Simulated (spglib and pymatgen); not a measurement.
Space group P6₃/mcm (No. 193); a = b = 8.821 Å, c = 6.206 Å, α = β = 90.00°, γ = 120.00°

```tsv
atom	site	symmetry	x	y	z
Tm	4d	3.2	0.3333	0.6667	0.0000
Tm	6g	m2m	0.2469	0.2469	0.2500
Sb	6g	m2m	0.6118	0.6118	0.2500
```

In the conventional cell, repeated periodically, the Sb atom at (0.6118, 0.6118, 0.2500) of the first cell is removed; no atom relaxes.

**Question.** What space group results, and how do the sites split?

**Answer.** Orthorhombic, point group mm2 (order 4, from 24), Pearson symbol oS30. (No energy is implied.) Sites in one of the equivalent settings:

Space group Amm2 (No. 38); a = 6.206 Å, b = 15.279 Å, c = 8.821 Å, α = β = γ = 90.00°

```csv
atom,site,symmetry,x,y,z
Tm,8f,1,0.2500,0.3333,0.0000
Tm,4e,m..,0.5000,0.1234,0.1234
Tm,2b,mm2,0.5000,0.5000,0.2531
Tm,4d,m..,0.0000,0.3766,0.3766
Tm,2a,mm2,0.0000,0.0000,0.2469
Sb,4e,m..,0.5000,0.3059,0.3059
Sb,2b,mm2,0.5000,0.5000,0.8882
Sb,4d,m..,0.0000,0.1941,0.1941
```

Coordinates from mp-972463 of the Materials Project (computed, not measured). Worked out with spglib and pymatgen to 0.01 Å.
